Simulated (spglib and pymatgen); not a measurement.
Total pair distribution g(r) of the ideal crystal, all pairs weighted alike, broadened by a Gaussian of σ = 0.08 Å:

(r (Å), g(r)): (2.2, 0.00); (2.3, 0.13); (2.4, 2.24); (2.5, 7.93); (2.6, 5.91); (2.7, 0.93); (2.8, 0.03); (2.9, 0.00); (3.0, 0.00); (3.1, 0.00); (3.2, 0.00); (3.3, 0.00); (3.4, 0.16); (3.5, 1.24); (3.6, 2.09); (3.7, 0.74); (3.8, 0.05); (3.9, 0.00); (4.0, 0.00); (4.1, 0.01); (4.2, 0.34); (4.3, 3.03); (4.4, 5.65); (4.5, 2.21); (4.6, 0.18); (4.7, 0.00); (4.8, 0.01); (4.9, 0.22); (5.0, 1.46); (5.1, 1.99); (5.2, 0.57); (5.3, 0.03); (5.4, 0.01); (5.5, 0.37); (5.6, 2.36); (5.7, 3.17); (5.8, 0.89); (5.9, 0.05); (6.0, 0.03)

To which candidate does the pair distribution belong?
A. TiAl, P4/mmm (No. 123), a = b = 2.8108 Å, c = 4.0664 Å, α = β = γ = 90.00°
B. CoSi2, Fm-3m (No. 225), a = b = c = 5.3128 Å, α = β = γ = 90.00°
C. TiAl3, I4/mmm (No. 139), a = b = 3.8222 Å, c = 8.5613 Å, α = β = γ = 90.00°
D. TiCo3, Pm-3m (No. 221), a = b = c = 3.5868 Å, α = β = γ = 90.00°

D, TiCo3, Pm-3m (No. 221), a = b = c = 3.5868 Å, α = β = γ = 90.00°

Other candidates: CoSi2, DFT-relaxed, Materials Project mp-2379; TiAl3, DFT-relaxed, Materials Project mp-542915; TiAl, DFT-relaxed, Materials Project mp-1953.

Structure: Materials Project mp-608, relaxed with DFT. Analysis: spglib and pymatgen, 0.01 Å.
